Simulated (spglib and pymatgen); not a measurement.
LiV₃(OF₃)₂: monoclinic, a = 5.6102 Å, b = 4.6898 Å, c = 10.5047 Å, α = 90.00°, β = 96.87°, γ = 90.00°.

Question: Give the spacings of the planes (-1 1 1) and (-2 3 2) and the angle between them.

Answer: d(-1 1 1) = 3.476 Å, d(-2 3 2) = 1.338 Å, angle between normals 11.0°; both lie in the zone [-1 0 -1].

Question: Compute d for (211) and (1 3 -1) and their interplanar angle.

Answer: d(211) = 2.283 Å, d(1 3 -1) = 1.497 Å, angle between normals 49.6°; both lie in the zone [-4 3 5].

Question: Compute d for (-1 1 0) and (1 -1 3) and their interplanar angle.

Answer: d(-1 1 0) = 3.587 Å, d(1 -1 3) = 2.406 Å, angle between normals 136.4°; both lie in the zone [110].

The structure is the DFT-relaxed one (GGA, GGA+U or r2SCAN) of Materials Project entry mp-867665. Analysis: spglib and pymatgen, 0.01 Å.
